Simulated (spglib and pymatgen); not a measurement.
```cif
data_Mn4N12Zn8
_chemical_formula_sum 'Mn4 Zn8 N12'
_space_group_name_H-M_alt 'Cmc21'
_space_group_IT_number 36
_space_group_name_Hall 'C 2c -2'
_cell_length_a 9.46713
_cell_length_b 5.49516
_cell_length_c 5.18543
_cell_angle_alpha 90.000
_cell_angle_beta 90.000
_cell_angle_gamma 90.000
loop_
_atom_site_label
_atom_site_type_symbol
_atom_site_symmetry_multiplicity
_atom_site_Wyckoff_symbol
_atom_site_fract_x
_atom_site_fract_y
_atom_site_fract_z
_atom_site_occupancy
Mn1 Mn 4 a 0.00000 0.16491 0.03942 1
Zn1 Zn 8 b 0.33535 0.16690 0.02706 1
N1 N 8 b 0.15248 0.31762 0.13872 1
N2 N 4 a 0.00000 0.13992 0.68457 1
```

Q: Compute the powder pattern for neutron radiation (λ = 1.5401 Å).

A: Simulated powder pattern, neutron, λ = 1.5401 Å (kinematic, ideal powder, no thermal factors, coherent scattering alone; the 30 strongest lines at most, above 1 %, up to 2θ = 90°):

```json
[
 {"2θ (°)": "25.39", "d (Å)": "3.504", "I/Imax (%)": "12", "hkl": "(111)"},
 {"2θ (°)": "32.55", "d (Å)": "2.748", "I/Imax (%)": "27", "hkl": "(020)"},
 {"2θ (°)": "32.69", "d (Å)": "2.737", "I/Imax (%)": "49", "hkl": "(310)"},
 {"2θ (°)": "34.56", "d (Å)": "2.593", "I/Imax (%)": "56", "hkl": "(002)"},
 {"2θ (°)": "36.98", "d (Å)": "2.428", "I/Imax (%)": "49", "hkl": "(021)"},
 {"2θ (°)": "37.11", "d (Å)": "2.420", "I/Imax (%)": "100", "hkl": "(311)"},
 {"2θ (°)": "37.97", "d (Å)": "2.367", "I/Imax (%)": "14", "hkl": "(400)"},
 {"2θ (°)": "39.55", "d (Å)": "2.276", "I/Imax (%)": "15", "hkl": "(112)"},
 {"2θ (°)": "39.59", "d (Å)": "2.274", "I/Imax (%)": "23", "hkl": "(202)"},
 {"2θ (°)": "41.77", "d (Å)": "2.160", "I/Imax (%)": "24", "hkl": "(221)"},
 {"2θ (°)": "48.20", "d (Å)": "1.886", "I/Imax (%)": "17", "hkl": "(022)"},
 {"2θ (°)": "48.30", "d (Å)": "1.882", "I/Imax (%)": "27", "hkl": "(312)"},
 {"2θ (°)": "50.71", "d (Å)": "1.798", "I/Imax (%)": "10", "hkl": "(130)"},
 {"2θ (°)": "50.86", "d (Å)": "1.793", "I/Imax (%)": "12", "hkl": "(420)"},
 {"2θ (°)": "52.28", "d (Å)": "1.748", "I/Imax (%)": "21", "hkl": "(402)"},
 {"2θ (°)": "54.14", "d (Å)": "1.692", "I/Imax (%)": "19", "hkl": "(511)"},
 {"2θ (°)": "58.17", "d (Å)": "1.584", "I/Imax (%)": "66", "hkl": "(330)"},
 {"2θ (°)": "58.42", "d (Å)": "1.578", "I/Imax (%)": "33", "hkl": "(600)"},
 {"2θ (°)": "62.81", "d (Å)": "1.478", "I/Imax (%)": "24", "hkl": "(132)"},
 {"2θ (°)": "62.95", "d (Å)": "1.475", "I/Imax (%)": "13", "hkl": "(422)"},
 {"2θ (°)": "63.52", "d (Å)": "1.463", "I/Imax (%)": "39", "hkl": "(023)"},
 {"2θ (°)": "63.60", "d (Å)": "1.461", "I/Imax (%)": "80", "hkl": "(313)"},
 {"2θ (°)": "68.50", "d (Å)": "1.368", "I/Imax (%)": "13", "hkl": "(620)"},
 {"2θ (°)": "69.45", "d (Å)": "1.352", "I/Imax (%)": "59", "hkl": "(332)"},
 {"2θ (°)": "69.68", "d (Å)": "1.348", "I/Imax (%)": "29", "hkl": "(602)"},
 {"2θ (°)": "70.88", "d (Å)": "1.328", "I/Imax (%)": "14", "hkl": "(041)"},
 {"2θ (°)": "71.19", "d (Å)": "1.323", "I/Imax (%)": "28", "hkl": "(621)"},
 {"2θ (°)": "79.04", "d (Å)": "1.210", "I/Imax (%)": "13", "hkl": "(622)"},
 {"2θ (°)": "81.99", "d (Å)": "1.174", "I/Imax (%)": "14", "hkl": "(532)"},
 {"2θ (°)": "82.19", "d (Å)": "1.172", "I/Imax (%)": "11", "hkl": "(712)+(314)"}
]
```

The structure is the DFT-relaxed one (GGA, GGA+U or r2SCAN) of Materials Project entry mp-1029354. Worked out with spglib and pymatgen to 0.01 Å.
